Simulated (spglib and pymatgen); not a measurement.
An unreduced description of a crystal follows.

```yaml
crystal:
  lattice:
    - [4.53185, 6.04217, 0.00000]
    - [7.84612, 1.40871, -7.68921]
    - [-2.93862, -4.63346, -7.68921]
  atoms:
    - { symbol: Ba, position: [0.03826, 0.25918, 0.48222] }
    - { symbol: Cr, position: [0.26436, 0.57328, 0.39702] }
    - { symbol: Cr, position: [0.81216, 0.94508, 0.56742] }
    - { symbol: O, position: [0.00906, 0.87428, 0.13422] }
    - { symbol: O, position: [0.95646, 0.67488, 0.03632] }
    - { symbol: O, position: [0.12006, 0.84348, 0.92812] }
    - { symbol: O, position: [0.42626, 0.67398, 0.85382] }
    - { symbol: O, position: [0.65026, 0.84438, 0.11062] }
    - { symbol: O, position: [0.49556, 0.50878, 0.71272] }
    - { symbol: O, position: [0.19746, 0.21748, 0.28062] }
    - { symbol: O, position: [0.47926, 0.28568, 0.62362] }
    - { symbol: O, position: [0.58096, 0.00958, 0.25172] }
    - { symbol: O, position: [0.06746, 0.64408, 0.83022] }
    - { symbol: O, position: [0.87906, 0.30088, 0.68382] }
    - { symbol: O, position: [0.74096, 0.60988, 0.79122] }
    - { symbol: O, position: [0.59726, 0.23268, 0.34082] }
    - { symbol: O, position: [0.33556, 0.90848, 0.17322] }
    - { symbol: P, position: [0.70356, 0.50208, 0.90462] }
    - { symbol: P, position: [0.37296, 0.01628, 0.05982] }
    - { symbol: P, position: [0.10216, 0.53868, 0.00842] }
    - { symbol: P, position: [0.97436, 0.97968, 0.95602] }
```

Q: Find the space group, the conventional cell and the occupied Wyckoff positions.

A: Triclinic, point group -1, Pearson symbol aP21; the primitive cell holds 21 atoms. Sites, in one of the equivalent choices of origin:

Space group P-1 (No. 2); a = 6.2529 Å, b = 6.2825 Å, c = 7.9779 Å, α = 96.61°, β = 101.52°, γ = 105.90°

```csv
atom,site,symmetry,x,y,z
Ba,1a,-1,0.0000,0.0000,0.0000
Cr,2i,1,0.3746,0.6887,0.2289
P,2i,1,0.1828,0.4623,0.8057
P,2i,1,0.4858,0.2429,0.3347
O,2i,1,0.0661,0.6812,0.2671
O,2i,1,0.3191,0.3608,0.2433
O,2i,1,0.3261,0.2996,0.8321
O,2i,1,0.4312,0.0164,0.2136
O,2i,1,0.4764,0.2268,0.5199
O,2i,1,0.7444,0.3937,0.3403
O,2i,1,0.7798,0.3641,0.0302
```

The structure is the DFT-relaxed one (GGA, GGA+U or r2SCAN) of Materials Project entry mp-1192170. By spglib and pymatgen, symprec 0.01 Å.
